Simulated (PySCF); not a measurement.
Gas-phase reaction: 2 BHCl₂ + B₂H₆ ⇌ 2 Cl₂ + 4 BH₂

Computed with PySCF and rigid-rotor harmonic-oscillator thermochemistry at 1 bar. S°(298 K) at PBE0/def2-TZVP differs from the NASA 1993 table for BH₂ (+14 J/mol/K); whether the harmonic model or the table's entry is off was not settled. † marks an energy on the PBE0/def2-TZVP geometry and frequencies. MP2 freezes the core. Open shells (unrestricted): BH₂ (multiplicity 2); the rest are closed-shell singlets. MP2 isn't extrapolated to the basis-set limit; its ΔH°(298 K) is 1844.4 kJ in def2-SVP and 1792.3 kJ in def2-TZVPP. The harmonic model lacks anharmonicity and excited electronic states, which grow with temperature; levels with a mode under 35 cm⁻¹ are left out.

ΔH° and ΔS° at 298 K: HF/def2-TZVP† 1453 kJ, 453 J/K; M06-2X/def2-TZVP† 1742 kJ, 453 J/K; MP2/def2-SVP† 1844 kJ, 453 J/K; PBE/def2-TZVP† 1752 kJ, 453 J/K.

Task: With the heat capacities included, give log10 K (1 bar) at 500, 800, 1200, 2000, 2500 K from HF/def2-TZVP†, M06-2X/def2-TZVP†, MP2/def2-SVP†, PBE/def2-TZVP†.

Result: 
| T (K) | HF/def2-TZVP† | M06-2X/def2-TZVP† | MP2/def2-SVP† | PBE/def2-TZVP† |
|---|---|---|---|---|
| 500 | -127.9 | -158.0 | -168.8 | -159.1 |
| 800 | -70.7 | -89.5 | -96.2 | -90.2 |
| 1200 | -39.0 | -51.6 | -56.0 | -52.0 |
| 2000 | -14.0 | -21.5 | -24.2 | -21.8 |
| 2500 | -6.6 | -12.6 | -14.7 | -12.8 |
